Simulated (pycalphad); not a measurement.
Effect of Cu content in Mg-Al-Cu

Computed with pycalphad from the COST 507 light-alloy database (1999), at 1 atm. The database dates from 1999; later assessments differ in places, in temperatures and in the compounds included. Phase fractions are per mole of atoms.

Problem. One of these alloys has its liquidus at 586 °C, its solidus at 445 °C, and holds hcp 0.80, ALMG_GAMMA 0.12, TAU 0.08 at 137 °C. Which?
A. Mg-9.754Al-22.5Cu (wt.%)
B. Mg-10.48Al-12.08Cu (wt.%)
C. Mg-11.18Al-2.143Cu (wt.%)
D. Mg-10.75Al-8.267Cu (wt.%)

Solution. C, Mg-11.18Al-2.143Cu (wt.%). The others: Mg-10.75Al-8.267Cu (wt.%), liquidus 570, solidus 461; Mg-10.48Al-12.08Cu (wt.%), liquidus 560, solidus 480; Mg-9.754Al-22.5Cu (wt.%), liquidus 532, solidus 511

Database names, with the compositions (at.%) that they take in these runs: TAU: Al 47-50 Mg 40-42 Cu 10-13; ALMG_GAMMA: Mg 59 Al 41.
